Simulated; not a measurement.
# The stack of 2H-TaOS under 2H-WSSe, shifted by a third of the diagonal between two gates, part 3 of 3

Aim: screening and gap of the neutral stack of 2H-TaOS under 2H-WSSe, shifted by a third of the diagonal between oppositely charged gates.

Plane-wave DFT, PBE-D3(BJ), built-in PAW.

So far. Step 5 (Gated layer, displacement field 1.81 V/nm): Of the bands kept, 3 cross the Fermi level on this path, both spins counted.

## (6) Gated layer, displacement field 2.71 V/nm

Input file input.yaml:

```yaml
crystal:
  lattice:
    - [3.1693946772, 0.0, 0.0]
    - [-1.5846973386, 2.7447763051, 0.0]
    - [0.0, 0.0, 48.5385878117]
  atoms:
    - { symbol: S, position: [0.3333333333, 0.6666666667, 0.4089529773], spin: 0.01 }
    - { symbol: Ta, position: [0.0, 0.0, 0.442973255], spin: 0.17 }
    - { symbol: O, position: [0.3333333333, 0.6666666667, 0.4650495681], spin: 0.05 }
    - { symbol: Se, position: [0.6666666667, 0.3333333333, 0.5230621881] }
    - { symbol: W, position: [0.3333333333, 0.6666666667, 0.5588485422] }
    - { symbol: S, position: [0.6666666667, 0.3333333333, 0.5910470227] }
  periodic: [true, true, false]
  symmetry: { detect: true }
magnetization:
  spin_polarized: true
kpoints:
  mp_grid: { grid: [30, 30, 1] }
  band_path:
    path: [[0, 0, 0], [0.5, 0, 0], [0.33333333, 0.33333333, 0], [0, 0, 0]]
    npoints: 16
hamiltonian:
  xc: pbe
  dispersion: d3bj
scf:
  occupations: { method: fermi_dirac, width: 0.05 }
  convergence: { dr2_threshold: 1.0e-10 }
output:
  forces: true
  eigenvalues: true
  write_potential: true
  write_density: true
  volumetric_format: npy
external_charges:
  - { charge: 0, barrier: 10, axis: 3, height: 33.189, sigma: 0.25 }
  - { charge: -0.013049, axis: 3, height: 34.689, sigma: 0.5 }
  - { charge: 0, barrier: 10, axis: 3, height: 15.35, sigma: 0.25 }
  - { charge: 0.013049, axis: 3, height: 13.85, sigma: 0.5 }
```

Command:

```bash
dft run input.yaml --threads 8 --pin off --max-ram 12288MiB --backend cpu --events-out ev --progress --plain --runs-dir out
```

Numbers of over 12 decimals in the logs are rounded to 6 here.

Log:

```text
[...]
Crystal: 6 atoms, lattice volume = 422.251 Å³
Basis set: ecut = 420 eV, 8251 PW (Γ), exchange–correlation on 48×48×720 points (8 copies of the dense FFT grid, shifted against one another)
Bands: 37, of which v1, the nominal top of the filled ones, is band 31 counted from 1 (30 counted from 0)
Symmetry: 6 space group operations
[...]
k-point 0 ↑: bands = [... 27 lower, -6.7440, -6.7440, -5.9800, -4.5335, -2.5960, -2.5960, -2.4190, -2.4190, ... 2 higher]
  k-point 1 ↑: bands = [... 27 lower, -6.7727, -6.7498, -5.9814, -4.5599, -2.6276, -2.5775, -2.5061, -2.4452, ... 2 higher]
  k-point 2 ↑: bands = [... 27 lower, -6.8531, -6.7701, -5.9903, -4.6465, -2.7265, -2.6380, -2.5619, -2.5566, ... 2 higher]
  k-point 90 ↓: bands = [... 27 lower, -8.1435, -7.9145, -5.6956, -5.4525, -3.6407, -3.3078, -2.6327, -1.8042, ... 2 higher]
[key lines of the parts left out:]
SCF converged after 19 iterations
Magnetization: 0.5411 μB (30.7706 up, 30.2294 down)
Free energy (F): -28164.025974 eV
Fermi energy:    -5.777406 eV
```

The job ended after 87 s (8 threads of Arm Neoverse V2, shared host; peak memory 2.5 GiB; 11 min of CPU time).

Deep bands are left out, so band numbers here count from the lowest band kept and differ from the log's. Electronic bands along the path, in eV, zero at the Fermi level; # counts the bands kept:

```tsv
point	up #11	up #12	up #13	up #14	down #11	down #12	down #13	down #14
Γ	-0.97	-0.97	-0.20	1.24	-0.96	-0.96	-0.20	1.63
halfway	-1.63	-1.29	-0.85	-0.11	-1.62	-1.29	-0.85	0.30
M	-1.84	-0.89	-0.69	-0.50	-1.77	-0.88	-0.69	-0.07
halfway	-2.19	-2.08	-0.33	-0.20	-2.18	-2.03	-0.26	0.19
K	-2.37	-2.19	-0.17	0.08	-2.37	-2.14	0.08	0.32
halfway	-1.84	-1.32	-0.62	-0.26	-1.78	-1.32	-0.61	0.16
Γ	-0.97	-0.97	-0.20	1.24	-0.96	-0.96	-0.20	1.63
```

There is no gap.

Of the bands kept, 3 cross the Fermi level on this path, both spins counted.

## (7) Gated layer, displacement field 3.62 V/nm

input.yaml, as its differences from that of step 6:

```diff
@@ -30,2 +30,3 @@
   eigenvalues: true
+  dos: { projected: true, e_range: [-3, 3], de: 0.01 }
   write_potential: true
@@ -33,6 +34,7 @@
   volumetric_format: npy
+  elf: true
 external_charges:
   - { charge: 0, barrier: 10, axis: 3, height: 33.189, sigma: 0.25 }
-  - { charge: -0.013049, axis: 3, height: 34.689, sigma: 0.5 }
+  - { charge: -0.017399, axis: 3, height: 34.689, sigma: 0.5 }
   - { charge: 0, barrier: 10, axis: 3, height: 15.35, sigma: 0.25 }
-  - { charge: 0.013049, axis: 3, height: 13.85, sigma: 0.5 }
+  - { charge: 0.017399, axis: 3, height: 13.85, sigma: 0.5 }
```

Log:

```text
[...]
Crystal: 6 atoms, lattice volume = 422.251 Å³
Basis set: ecut = 420 eV, 8251 PW (Γ), exchange–correlation on 48×48×720 points (8 copies of the dense FFT grid, shifted against one another)
Bands: 37, of which v1, the nominal top of the filled ones, is band 31 counted from 1 (30 counted from 0)
Symmetry: 6 space group operations
[...]
k-point 0 ↑: bands = [... 27 lower, -6.7413, -6.7413, -5.9698, -4.5407, -2.5895, -2.5895, -2.4234, -2.4234, ... 2 higher]
  k-point 1 ↑: bands = [... 27 lower, -6.7701, -6.7471, -5.9713, -4.5670, -2.6208, -2.5708, -2.5127, -2.4511, ... 2 higher]
  k-point 2 ↑: bands = [... 27 lower, -6.8505, -6.7673, -5.9802, -4.6530, -2.7203, -2.6381, -2.5616, -2.5558, ... 2 higher]
  k-point 90 ↓: bands = [... 27 lower, -8.1357, -7.9285, -5.6936, -5.4608, -3.6386, -3.3134, -2.6274, -1.8004, ... 2 higher]
[key lines of the parts left out:]
SCF converged after 19 iterations
Magnetization: 0.5358 μB (30.7679 up, 30.2321 down)
Free energy (F): -28164.012752 eV
Fermi energy:    -5.783046 eV
```

Run time: 92 s. Hardware: 8 threads; peak memory 2.5 GiB.

Running mean over a fixed 2.6 Å (it still follows the layers) of the planar mean; beyond a gate it holds the 10 eV model barrier. The electron's electrostatic potential energy less the Fermi level by z:

```tsv
z (Å)	electron's electrostatic potential energy less the Fermi level (eV)
4	13.9
5	13.9
6	13.9
7	13.9
8	13.9
9	13.9
10	13.9
11	13.9
12	13.9
13	14.0
14	13.8
15	10.7
16	7.19
17	5.07
18	4.34
19	-0.307
20	-5.90
21	-11.3
22	-10.2
23	-2.90
24	0.662
25	-2.11
26	-8.33
27	-10.5
28	-10.2
29	-2.86
30	2.51
31	6.06
32	7.24
33	11.3
34	15.5
35	17.5
36	17.6
37	17.6
38	17.6
39	17.6
40	17.6
41	17.6
42	17.6
43	17.6
44	17.6
```

There is no gap.

## (8) Gated layer, displacement field -1.81 V/nm

input.yaml, as its differences from that of step 7:

```diff
@@ -37,4 +37,4 @@
   - { charge: 0, barrier: 10, axis: 3, height: 33.189, sigma: 0.25 }
-  - { charge: -0.017399, axis: 3, height: 34.689, sigma: 0.5 }
+  - { charge: 0.008699, axis: 3, height: 34.689, sigma: 0.5 }
   - { charge: 0, barrier: 10, axis: 3, height: 15.35, sigma: 0.25 }
-  - { charge: 0.017399, axis: 3, height: 13.85, sigma: 0.5 }
+  - { charge: -0.008699, axis: 3, height: 13.85, sigma: 0.5 }
```

Log:

```text
[...]
Crystal: 6 atoms, lattice volume = 422.251 Å³
Basis set: ecut = 420 eV, 8251 PW (Γ), exchange–correlation on 48×48×720 points (8 copies of the dense FFT grid, shifted against one another)
Bands: 37, of which v1, the nominal top of the filled ones, is band 31 counted from 1 (30 counted from 0)
Symmetry: 6 space group operations
[...]
k-point 0 ↑: bands = [... 27 lower, -6.7737, -6.7737, -6.0470, -4.5041, -2.6455, -2.6455, -2.4123, -2.4123, ... 2 higher]
  k-point 1 ↑: bands = [... 27 lower, -6.8023, -6.7795, -6.0485, -4.5314, -2.6790, -2.6277, -2.4831, -2.4515, ... 2 higher]
  k-point 2 ↑: bands = [... 27 lower, -6.8819, -6.7998, -6.0572, -4.6202, -2.7786, -2.6542, -2.6099, -2.5382, ... 2 higher]
  k-point 90 ↓: bands = [... 27 lower, -8.1977, -7.8502, -5.7212, -5.4167, -3.6674, -3.2883, -2.6733, -1.8397, ... 2 higher]
[key lines of the parts left out:]
SCF converged after 21 iterations
Magnetization: 0.5668 μB (30.7834 up, 30.2166 down)
Free energy (F): -28164.035508 eV
Fermi energy:    -5.754885 eV
```

Wall time 97 s (8 threads); peak memory 2.5 GiB; 13 min of CPU time.

The density of states has structure finer than the step of the table below, so its rows give means over 0.2 eV, whole bins alone (the curve runs from -3 to 1.99 eV). Peaks (eV: height): total -2.29: 9.29, -2.14: 8.24, -1.95: 10.7, -1.87: 9.69, -1.38: 4.09, -0.68: 6.71, -0.43: 5.86; up -2.29: 4.99, -2.25: 4.20, -2.14: 4.52, -1.99: 5.52, -1.87: 5.97, -0.68: 3.45, -0.43: 4.68; down -2.26: 4.37, -2.14: 3.72, -1.95: 6.81, -1.90: 4.66, -1.78: 5.30, -0.68: 3.26, 0.04: 3.29.

The density of states by energy, zero at the Fermi level; means over each step; values in states/eV a cell:

```tsv
energy (eV)	total	up	down
-2.8	2.56	1.28	1.28
-2.6	2.43	1.24	1.20
-2.4	4.14	2.14	2.00
-2.2	7.00	3.68	3.32
-2.0	8.07	4.11	3.97
-1.8	7.14	3.31	3.83
-1.6	3.97	1.84	2.13
-1.4	2.92	1.32	1.60
-1.2	2.06	1.03	1.03
-1.0	1.59	0.772	0.820
-0.8	2.22	1.14	1.09
-0.6	4.28	2.42	1.85
-0.4	4.57	3.37	1.20
-0.2	1.92	1.42	0.499
0.0	2.73	0.404	2.32
0.2	1.61	0.202	1.41
0.4	0.549	0.171	0.378
0.6	0.368	0.150	0.218
0.8	0.317	0.136	0.180
1.0	0.286	0.130	0.156
1.2	0.239	0.100	0.138
1.4	0.127	0	0.127
1.6	0.0934	0	0.0934
1.8	0.616	0.317	0.299
```

There is no gap.

## (9) The series together

This step: plane-wave DFT, PBE-D3(BJ), built-in PAW; response to a displacement field between two gates.

The potential behind each gate is read from every run and counted from the uncharged case.

Numbers from this step:

| Item | Value |
| --- | --- |
| electrostatic distance between the gates | 10.15 Å |
| geometric distance between the gates | 20.84 Å |

Electron's potential behind the upper gate less behind the lower, less the value without field. Table of step of the electron's potential energy between the gates by displacement field D/eps0:

```tsv
displacement field D/eps0 (V/nm)	step of the electron's potential energy between the gates (eV)
-1.81	-1.84
0.00	0
0.90	0.919
1.81	1.84
2.71	2.75
3.62	3.67
```

Total moment against displacement field D/eps0:

```tsv
displacement field D/eps0 (V/nm)	total moment (μB)
-1.81	0.567
0.00	0.557
0.90	0.552
1.81	0.546
2.71	0.541
3.62	0.536
```

By hand: 3.62 V/nm over the 20.84 Å between the sheets would give 7.54 V in vacuum; the run has 3.67 V, as over 10.14 Å.

## (10) A changed input

This step: plane-wave DFT, PBE-D3(BJ), built-in PAW.

A run with a changed input: it repeats the earlier run at 0.905 V/nm with scf.eigensolver.kind to davidson and crystal.symmetry from detect: true to detect: false.

input.yaml, as its differences from that of step 8:

```diff
@@ -13,3 +13,3 @@
   periodic: [true, true, false]
-  symmetry: { detect: true }
+  symmetry: { detect: false }
 magnetization:
@@ -27,2 +27,3 @@
   convergence: { dr2_threshold: 1.0e-10 }
+  eigensolver: { kind: davidson }
 output:
@@ -30,3 +31,2 @@
   eigenvalues: true
-  dos: { projected: true, e_range: [-3, 3], de: 0.01 }
   write_potential: true
@@ -34,7 +34,6 @@
   volumetric_format: npy
-  elf: true
 external_charges:
   - { charge: 0, barrier: 10, axis: 3, height: 33.189, sigma: 0.25 }
-  - { charge: 0.008699, axis: 3, height: 34.689, sigma: 0.5 }
+  - { charge: -0.00435, axis: 3, height: 34.689, sigma: 0.5 }
   - { charge: 0, barrier: 10, axis: 3, height: 15.35, sigma: 0.25 }
-  - { charge: -0.008699, axis: 3, height: 13.85, sigma: 0.5 }
+  - { charge: 0.00435, axis: 3, height: 13.85, sigma: 0.5 }
```

Log:

```text
[...]
Crystal: 6 atoms, lattice volume = 422.251 Å³
Basis set: ecut = 420 eV, 8251 PW (Γ), exchange–correlation on 48×48×720 points (8 copies of the dense FFT grid, shifted against one another)
Bands: 37, of which v1, the nominal top of the filled ones, is band 31 counted from 1 (30 counted from 0)
Symmetry: 1 space group operations
k-points: 452 of 900 (time reversal used)
[...]
Starting moments: Σ|m| = 0.23 μB on 3 of 6 sites
[...]
SCF iter  20: F=-28164.041112 eV  HF=-28164.041112 eV  |F-HF|=6.98e-10  |Δ(HF+E_count)|=   4.95e-9  Δρ=2.82e-8 (↑2.72e-8 ↓2.82e-8)  dr2=1.25e-11  dr2_m=6.41e-13  M=0.552 μB ∫|m|=0.561 μB  ethr=1.55e-12 (applied; sched 1.00e-12)  ⟨swp⟩=2.9  Hψ=62690  notcnv=0
SCF 1 converged in 20 iterations: F = -28164.041112 eV  dr2 = 1.25e-11
  Residual-converged pass: ⟨swp⟩=10.4  Hψ=203117  notcnv=0  max |occ|·‖R‖ = 1.0e-8 eV (tolerance 1.0e-8 eV)  dr2=1.10e-11  dr2_m=7.49e-13  dr2_onsite=2.72e-13  max |Δocc| = 5.0e-9
[...]
SCF converged after 20 iterations
Magnetization: 0.5516 μB (30.7758 up, 30.2242 down)
Absolute magnetization: 0.5610 μB (∫|ρ↑−ρ↓|, with the PAW one-centre terms)
[...]
Per-site moments (μB) at R_I (Å): [(0.012409, 1.016721), (0.174066, 0.874712), (0.054479, 0.874712), (0.0011198, 1.040742), (0.00154358, 0.992653), (0.000473484, 0.992653)]
Free energy (F): -28164.041112 eV
[...]
Internal energy: -28164.019724 eV  (E = F + TS)
E sigma→0 (E₀):  -28164.030418 eV
Entropy (-TS):   -0.021388 eV (-3.565 meV/atom)
Fermi energy:    -5.767273 eV
[...]
--- Forces (eV/Å), atoms and charges each counted from 1 ---
  atom   1  S      0.00000000    -0.00000000    -0.00415083
  atom   2  Ta    -0.00000001    -0.00000000    -0.00008850
  atom   3  O      0.00000000     0.00000000     0.00457155
  atom   4  Se    -0.00000000     0.00000000    -0.00147682
  atom   5  W      0.00000001    -0.00000000    -0.00355109
  atom   6  S     -0.00000000     0.00000000     0.00466573
  external charge   1     0.00000000     0.00000000     0.00020460
  external charge   2     0.00000000     0.00000000    -0.00019686
  external charge   3     0.00000000     0.00000000    -0.00017464
  external charge   4     0.00000000     0.00000000     0.00019674
  max |Σ_I F_I| component, the external charges' with the atoms': 1.11e-7 eV/Å
--- Band table (eV; the first three rows and the last of 904) ---
  k-point 0 ↑: bands = [... 27 lower, -6.7525, -6.7525, -6.0035, -4.5204, -2.6123, -2.6123, -2.4130, -2.4130, ... 2 higher]
  k-point 1 ↑: bands = [... 27 lower, -6.7812, -6.7583, -6.0049, -4.5472, -2.6446, -2.5941, -2.4950, -2.4392, ... 2 higher]
  k-point 2 ↑: bands = [... 27 lower, -6.8612, -6.7786, -6.0137, -4.6347, -2.7431, -2.6411, -2.5775, -2.5480, ... 2 higher]
  k-point 451 ↓: bands = [... 27 lower, -7.5290, -6.6768, -6.4817, -5.8290, -2.7314, -2.6073, -2.1420, -1.7520, ... 2 higher]
```

Wall time 6.9 min (8 threads); peak memory 5.6 GiB; 55 min of CPU time.

This step gave:

| Quantity | Value |
| --- | --- |
| energy at zero smearing | -28164.0304 eV |
| total moment | 0.5516 μB |
| site moments | 0.01241, 0.1741, 0.05448, 0.001120, 0.001544, 4.73e-4 μB |
| potential beyond the upper barrier and gate, less the barrier, from the Fermi level | 6.230 eV |

Deep bands are left out, so band numbers here count from the lowest band kept and differ from the log's. Electronic bands along the path, in eV, zero at the Fermi level; # counts the bands kept:

```tsv
point	up #11	up #12	up #13	up #14	down #11	down #12	down #13	down #14
Γ	-0.99	-0.99	-0.24	1.25	-0.98	-0.98	-0.23	1.64
halfway	-1.65	-1.31	-0.87	-0.11	-1.64	-1.31	-0.87	0.31
M	-1.83	-0.92	-0.72	-0.51	-1.76	-0.91	-0.71	-0.06
halfway	-2.21	-2.07	-0.34	-0.22	-2.21	-2.01	-0.28	0.20
K	-2.40	-2.18	-0.18	0.06	-2.39	-2.12	0.06	0.33
halfway	-1.83	-1.34	-0.64	-0.27	-1.77	-1.34	-0.64	0.17
Γ	-0.99	-0.99	-0.24	1.25	-0.98	-0.98	-0.23	1.64
```

```tsv
quantity	this run	earlier run	difference
total moment (μB)	0.5516	0.5516	4.6e-7
potential beyond the upper barrier and gate, less the barrier, from the Fermi level (eV)	6.230	6.230	0
```

Nothing in the table moves by 0.01 in its unit.

## (11) The same run with other settings

An input spoilt on purpose, to show how the run answers: it repeats the earlier run at 0.905 V/nm with basis.ecutwfc to 520 ev, and scf.max_iter set to 75.

input.yaml, as its differences from that of step 10:

```diff
@@ -13,3 +13,3 @@
   periodic: [true, true, false]
-  symmetry: { detect: false }
+  symmetry: { detect: true }
 magnetization:
@@ -27,3 +27,3 @@
   convergence: { dr2_threshold: 1.0e-10 }
-  eigensolver: { kind: davidson }
+  max_iter: 75
 output:
@@ -39 +39,3 @@
   - { charge: 0.00435, axis: 3, height: 13.85, sigma: 0.5 }
+basis:
+  ecutwfc: "520 ev"
```

Log:

```text
Error: YAML parse error: error: line 41 column 12: unknown unit factor `ev` — a unit is read by its exact case: `eV` is a unit here, `ev` is not
  --> <input>:41:12
   |
39 |   - { charge: 0.00435, axis: 3, height: 13.85, sigma: 0.5 }
40 | basis:
41 |   ecutwfc: "520 ev"
   |            ^ unknown unit factor `ev` — a unit is read by its exact case: `eV` is a unit here, `ev` is not
```

Elapsed: 0.02 s, on 8 threads; peak memory 0.024 GiB.

The run ended with an error.

The program's message: “Error: YAML parse error: error: line 41 column 12: unknown unit factor `ev` — a unit is read by its exact case: `eV` is a unit here, `ev` is not”

The fault put into the input: a cutoff in the wrong unit.

## (12) Outcome

* gap with uncharged gates: none
* electrostatic distance between the gates: 10.2 Å
* geometric distance between the gates: 20.8 Å
* gap at 3.62 V/nm: none

The stack has no gap, with or without a field of 3.6 V/nm. The layers screen the field: the voltage is that of a vacuum gap 10.7 Å narrower than the real distance. The gates are charged sheets behind model barriers, not atoms. Gaps are the smaller of those on the path and on the mesh; band edges between these points would make them smaller still. The magnetic order is the one reached from the typed start; other orders were not compared. Spin-orbit coupling is left out, which matters for the bands of elements this heavy.

[Logs are printed without paths, hosts, clocks, repeated set-up lines and the standing remarks that a program may print on its own settings, such as how far it seeks lower states.]

[Hosts, paths, dates, database ids (printed as entryN), source tags and the programs' standing remarks are cut or masked in the printed files.]

[Maps of the electrostatic potential energy from the program leave out the sawtooth potential of an applied field or a dipole correction, so their vacuum need not be flat; planar profiles and work functions include it.]

[The density of states shown here was stored with 400 of the rows of the run's finer table, so its peaks can read low, often by over a quarter, or be missed, and its means over a window can be off by a tenth or more.]
